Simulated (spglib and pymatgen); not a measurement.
This cell was written in a non-standard basis with a shifted origin.

```cif
data_S8Ti5
_chemical_formula_sum 'S8 Ti5'
_space_group_name_H-M_alt 'P 1'
_space_group_IT_number 1
_cell_length_a 8.24020
_cell_length_b 10.73375
_cell_length_c 6.86243
_cell_angle_alpha 81.219
_cell_angle_beta 128.112
_cell_angle_gamma 140.147
loop_
_space_group_symop_operation_xyz
  'x, y, z'
loop_
_atom_site_label
_atom_site_type_symbol
_atom_site_fract_x
_atom_site_fract_y
_atom_site_fract_z
_atom_site_occupancy
S1 S 0.20209 0.34978 0.74877 1
S2 S 0.28731 0.93234 0.41469 1
S3 S 0.26965 0.92691 0.90303 1
S4 S 0.19673 0.34848 0.24697 1
S5 S 0.78811 0.43314 0.41469 1
S6 S 0.71519 0.85471 0.75863 1
S7 S 0.69753 0.84928 0.24697 1
S8 S 0.78275 0.43184 0.91289 1
Ti1 Ti 0.24899 0.14642 0.34205 1
Ti2 Ti 0.25664 0.15503 0.83083 1
Ti3 Ti 0.73585 0.63520 0.31961 1
Ti4 Ti 0.72820 0.62659 0.83083 1
Ti5 Ti 0.49242 0.89081 0.83083 1
```

What is the symmetry of this crystal? Give space group, standard cell and sites.

Monoclinic, point group 2/m, Pearson symbol mS26; the primitive cell holds 13 atoms. Sites, in one of the equivalent choices of origin:

Space group C2/m (No. 12); a = 11.552 Å, b = 6.878 Å, c = 8.240 Å, α = γ = 90.00°, β = 133.89°

```csv
atom,site,symmetry,x,y,z
Ti,4h,2,0.5000,0.2358,0.5000
Ti,4i,m,0.2556,0.0000,0.0103
Ti,2a,2/m,0.0000,0.0000,0.0000
S,4i,m,0.0410,0.5000,0.3328
S,8j,1,0.2081,0.2496,0.1695
S,4i,m,0.0361,0.0000,0.3311
```

Structure: Materials Project mp-1208223, relaxed with DFT. By spglib and pymatgen, symprec 0.01 Å.
